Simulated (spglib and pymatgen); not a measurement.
## Ba$_{7}$Cd$_{31}$: a form to analyse

The cell below is in an arbitrary setting: basis, origin, orientation and order of atoms are not standard.

```yaml
crystal:
  lattice:
    - [10.66244, 0.00000, 10.44482]
    - [-15.99366, 9.23394, 0.00000]
    - [15.99366, -9.23394, 10.44482]
  atoms:
    - { symbol: Ba, position: [0.82104, 0.61105, 0.35593] }
    - { symbol: Ba, position: [0.32334, 0.77618, 0.35363] }
    - { symbol: Ba, position: [0.82104, 0.27848, 0.85593] }
    - { symbol: Ba, position: [0.82104, 0.07052, 0.14873] }
    - { symbol: Ba, position: [0.31874, 0.27848, 0.35823] }
    - { symbol: Ba, position: [0.82104, 0.48492, 0.56313] }
    - { symbol: Ba, position: [0.82104, 0.94438, 0.35593] }
    - { symbol: Cd, position: [0.37374, 0.83238, 0.54213] }
    - { symbol: Cd, position: [0.82104, 0.28988, 0.70143] }
    - { symbol: Cd, position: [0.37374, 0.35458, 0.06433] }
    - { symbol: Cd, position: [0.82104, 0.35458, 0.61703] }
    - { symbol: Cd, position: [0.37134, 0.00268, 0.80563] }
    - { symbol: Cd, position: [0.26834, 0.90728, 0.16973] }
    - { symbol: Cd, position: [0.82104, 0.26035, 0.00523] }
    - { symbol: Cd, position: [0.37474, 0.64518, 0.53883] }
    - { symbol: Cd, position: [0.27074, 0.55298, 0.90623] }
    - { symbol: Cd, position: [0.82104, 0.96175, 0.70663] }
    - { symbol: Cd, position: [0.26734, 0.19888, 0.64623] }
    - { symbol: Cd, position: [0.54554, 0.55298, 0.63143] }
    - { symbol: Cd, position: [0.09584, 0.00268, 0.08113] }
    - { symbol: Cd, position: [0.11334, 0.68028, 0.56363] }
    - { symbol: Cd, position: [0.82104, 0.68028, 0.85593] }
    - { symbol: Cd, position: [0.26834, 0.38508, 0.64753] }
    - { symbol: Cd, position: [0.31784, 0.61138, 0.69173] }
    - { symbol: Cd, position: [0.82104, 0.72568, 0.61933] }
    - { symbol: Cd, position: [0.52874, 0.97258, 0.14823] }
    - { symbol: Cd, position: [0.82104, 0.83238, 0.09483] }
    - { symbol: Cd, position: [0.82104, 0.61138, 0.18853] }
    - { symbol: Cd, position: [0.82104, 0.19888, 0.09253] }
    - { symbol: Cd, position: [0.32424, 0.44298, 0.02013] }
    - { symbol: Cd, position: [0.31784, 0.94618, 0.02653] }
    - { symbol: Cd, position: [0.32424, 0.10818, 0.68533] }
    - { symbol: Cd, position: [0.82104, 0.59888, 0.01043] }
    - { symbol: Cd, position: [0.82104, 0.94618, 0.52333] }
    - { symbol: Cd, position: [0.09654, 0.27748, 0.08043] }
    - { symbol: Cd, position: [0.26734, 0.72568, 0.17303] }
    - { symbol: Cd, position: [0.54624, 0.27748, 0.63073] }
    - { symbol: Cd, position: [0.37474, 0.17198, 0.06563] }
```

What is the symmetry of this crystal? Give space group, standard cell and sites.

Hexagonal, point group -6m2, Pearson symbol hP38; the primitive cell holds 38 atoms. Sites, in one of the equivalent choices of origin:

Space group P-6m2 (No. 187); a = b = 10.6624 Å, c = 10.4448 Å, α = β = 90.00°, γ = 120.00°

```json
[
 {"atom": "Ba", "site": "1a", "symmetry": "-6m2", "x": "0.0000", "y": "0.0000", "z": "0.0000"},
 {"atom": "Ba", "site": "1c", "symmetry": "-6m2", "x": "0.3333", "y": "0.6667", "z": "0.0000"},
 {"atom": "Ba", "site": "3k", "symmetry": "mm2", "x": "0.1659", "y": "0.3318", "z": "0.5000"},
 {"atom": "Ba", "site": "2i", "symmetry": "3m.", "x": "0.6667", "y": "0.3333", "z": "0.2072"},
 {"atom": "Cd", "site": "6l", "symmetry": "m..", "x": "0.3914", "y": "0.0583", "z": "0.0000"},
 {"atom": "Cd", "site": "6n", "symmetry": ".m.", "x": "0.1656", "y": "0.3312", "z": "0.1674"},
 {"atom": "Cd", "site": "2g", "symmetry": "3m.", "x": "0.0000", "y": "0.0000", "z": "0.3455"},
 {"atom": "Cd", "site": "2h", "symmetry": "3m.", "x": "0.3333", "y": "0.6667", "z": "0.3507"},
 {"atom": "Cd", "site": "6n", "symmetry": ".m.", "x": "0.2982", "y": "0.1491", "z": "0.2611"},
 {"atom": "Cd", "site": "6n", "symmetry": ".m.", "x": "0.0358", "y": "0.5179", "z": "0.2634"},
 {"atom": "Cd", "site": "3k", "symmetry": "mm2", "x": "0.4718", "y": "0.2359", "z": "0.5000"}
]
```

Coordinates from mp-1228287 of the Materials Project (computed, not measured). Worked out with spglib and pymatgen to 0.01 Å.
